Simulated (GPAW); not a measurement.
```xyz
5
Lattice="4.1283 0.0000 0.0000 0.0000 4.1283 0.0000 0.0000 0.0000 4.1283" Properties=species:S:1:pos:R:3 pbc="T T T"
Ba     0.0369     0.0189     0.0108
Pd     2.0462     2.0460     2.0648
O     -0.0047     2.0500     2.0210
O      2.0582     0.0229     2.0810
O      2.0558     2.0546     0.0148
```

Level of theory: LDA (Perdew-Wang 92), GPAW PAW datasets LDA (gpaw-data 1.0.1) (plane waves; GPAW 25.7.0).

The set-up and first iterations of a GPAW log for BaPdO3 (P1, 5 atoms in the cell):

```
Input parameters:
  convergence: {density: 1e-05,
                energy: 1e-05}
  kpts: [5 5 5]
  maxiter: 120
  mode: {ecut: 950.0,
         name: pw}
  nbands: -13
  occupations: {name: methfessel-paxton,
                order: 0,
                width: 0.1}
  symmetry: {symmorphic: False,
             tolerance: 0.0005}

species:
  Ba:
    name: Barium
    Z: 56.0
    valence: 10
    core: 46
    charge: 0.0
    file: Ba.LDA.gz

    # Using partial waves for Ba as LCAO basis

  Pd:
    name: Palladium
    Z: 46.0
    valence: 16
    core: 30
    charge: 0.0
    file: Pd.LDA.gz

    # Using partial waves for Pd as LCAO basis

  O:
    name: Oxygen
    Z: 8.0
    valence: 6
    core: 2
    charge: 0.0
    file: O.LDA.gz

    # Using partial waves for O as LCAO basis

Reference energy: -364289.575855  # eV

Spin-paired calculation

Convergence criteria:
 Maximum [total energy] change in last 3 cyles: 1e-05 eV / valence electron
   [... lines left out ...]
  Fine grid: 60*60*60 grid
  Total Charge: 0.000000

Density mixing:
  Method: separate
  Backend: pulay
  Linear mixing parameter: 0.05
  old densities: 5
  Damping of long wavelength oscillations: 50

Hamiltonian:
  XC and Coulomb potentials evaluated on a 60*60*60 grid
  External potential:
    NoExternalPotential

Number of atoms: 5
Number of atomic orbitals: 29
Number of bands in calculation: 35
Number of valence electrons: 44
Bands to converge: occupied

Density initialized from atomic densities
  29 bands from LCAO basis set
  6 bands from random numbers

Atomic positions and initial magnetic moments

Positions:
   0 Ba     0.036940    0.018912    0.010758    ( 0.0000,  0.0000,  0.0000)
   1 Pd     2.046165    2.046012    2.064791    ( 0.0000,  0.0000,  0.0000)
   2 O     -0.004735    2.050012    2.021040    ( 0.0000,  0.0000,  0.0000)
   3 O      2.058248    0.022871    2.081049    ( 0.0000,  0.0000,  0.0000)
   4 O      2.055788    2.054595    0.014763    ( 0.0000,  0.0000,  0.0000)

Unit cell:
           periodic     x           y           z      points  spacing
  1. axis:    yes    4.128270    0.000000    0.000000    30     0.1376
  2. axis:    yes    0.000000    4.128270    0.000000    30     0.1376
  3. axis:    yes    0.000000    0.000000    4.128270    30     0.1376

  Lengths:   4.128270   4.128270   4.128270
  Angles:   90.000000  90.000000  90.000000

Effective grid spacing dv^(1/3) = 0.1376
     iter     time        total  log10-change:
                         energy   eigst   dens
iter:   1 --:--:--   -45.751140
iter:   2 --:--:--   -40.869919   -1.08  -1.02
iter:   3 --:--:--   -32.488304   -0.31  -1.09
iter:   4 --:--:--   -33.409333   -1.77  -1.43
iter:   5 --:--:--   -33.134358   -0.79  -1.33
iter:   6 --:--:--   -32.184662   -1.71  -1.61
iter:   7 --:--:--   -32.181722   -2.93  -2.16
iter:   8 --:--:--   -32.156634   -3.37  -2.20
iter:   9 --:--:--   -32.138361   -3.06  -2.35
iter:  10 --:--:--   -32.138222   -4.52  -2.58
iter:  11 --:--:--   -32.138060c  -5.26  -2.63
iter:  12 --:--:--   -32.136953   -4.64  -2.69
iter:  13 --:--:--   -32.136880   -5.51  -3.36
iter:  14 --:--:--   -32.136876c  -6.37  -3.64
iter:  15 --:--:--   -32.136882c  -6.73  -3.63
iter:  16 --:--:--   -32.136889c  -6.81  -3.61
iter:  17 --:--:--   -32.136885c  -6.23  -3.63
iter:  18 --:--:--   -32.136867c  -6.97  -3.95
```

### Question
Will this run converge, and how will it end?

### Answer
The run converged in 27 iterations. Its thresholds were met; that alone does not show that basis and mesh suffice. It ends on: free energy E − TS (from the program's reference atoms) -32.1603 eV; Fermi level (on the code's own zero) 6.51 eV; largest force (vector length) 0.402 eV/Å. The log goes on:

```
iter:  19 --:--:--   -32.136866c  -8.17c -4.15
iter:  20 --:--:--   -32.136873c  -7.16  -4.21
iter:  21 --:--:--   -32.136873c  -8.59c -4.39
iter:  22 --:--:--   -32.136872c  -8.09c -4.42
iter:  23 --:--:--   -32.136874c  -8.99c -4.63
iter:  24 --:--:--   -32.136876c  -8.41c -4.70
iter:  25 --:--:--   -32.136876c  -9.60c -4.82
iter:  26 --:--:--   -32.136875c  -8.82c -4.87
iter:  27 --:--:--   -32.136875c -10.11c -5.52c
Converged after 27 iterations.

Dipole moment: (-1.507811, -1.727628, -1.035807) |e|*Ang

Energy contributions relative to reference atoms: (reference = -364289.575855)

Kinetic:         +5.883236
Potential:      -12.156640
External:        +0.000000
XC:             -26.188764
Entropy (-ST):   -0.046777
Local:           +0.348682
SIC:             +0.000000
--------------------------
Free energy:    -32.160264
Extrapolated:   -32.136875

Showing only first 2 kpts
 Kpt  Band  Eigenvalues  Occupancy
  0    20      5.24416    2.00000
  0    21      5.79041    2.00000
  0    22      5.79471    2.00000
  0    23      5.82416    2.00000

  1    20      5.38166    2.00000
  1    21      5.98164    2.00000
  1    22      5.99439    2.00000
  1    23      6.86768    0.00000

Fermi level: 6.50677

No gap
No difference between direct/indirect transitions
Energy (eV): -32.136875

Forces in eV/Ang:
  0 Ba   -0.14159   -0.07865   -0.01978
  1 Pd    0.20488    0.33083    0.10044
  2 O    -0.06568    0.06125    0.08482
  3 O    -0.00034   -0.36938    0.01819
  4 O     0.00270    0.05576   -0.18389

Stress tensor:
     0.075471    -0.000275     0.000026
    -0.000275     0.074486    -0.000167
     0.000026    -0.000167     0.075316
Stress (GPa, Voigt): [ 1.20917e+01  1.19340e+01  1.20669e+01 -2.68000e-02  4.10000e-03
 -4.40000e-02]
```

For comparison: a first run (DFT PBEsol, plane waves, GPAW PAW datasets PBEsol (made by gpaw-setup)) was changed to give this one (xc: PBEsol → LDA; potentials: GPAW PAW datasets LDA (gpaw-data 1.0.1)), and from it to this one the largest force goes from 0.461 to 0.402 eV/Å.

The starting cell comes from a database of computed structures (which also holds hypothetical and non-ambient phases and stackings), without a prior relaxation at this level. Its atoms were displaced at random from the sites of space group no. 221. Spin polarisation is off.

The run was DFT LDA (Perdew-Wang 92), plane waves, GPAW PAW datasets LDA (gpaw-data 1.0.1). Main settings of its input:

- mode = pw
- ecut = 950 eV
- xc = LDA
- kpts = 5 5 5
- mesh shift (steps) = 0 0 0
- occupations.name = methfessel-paxton
- occupations.width = 0.1 eV
- occupations.order = 0
- nbands = -13
- convergence.density = 1e-05 e/electron
- convergence.energy = 1e-05 eV/electron
- symmetry.symmorphic = false
